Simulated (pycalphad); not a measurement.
CALPHAD calculation (pycalphad, COST 507 light-alloy database (1999)), 1 atm. The data set is of 1999 and partly superseded. Kinetics are ignored, which matters at the lower temperatures.

### Question
How does the equilibrium phase assembly of Ta-9.5Ti (at.%) change on cooling from 3500 K to 500 K?

### Answer
```
T (K)      phases above     phases below
------  ---------------  ---------------
3139.8           LIQUID  BCC_A2 + LIQUID
2981.4  BCC_A2 + LIQUID           BCC_A2
581.3            BCC_A2  BCC_A2 + HCP_A3
```
Changes were sought between steps of 75 K, so a narrower field can be missed.

BCC_A2 is bcc; HCP_A3 is hcp.
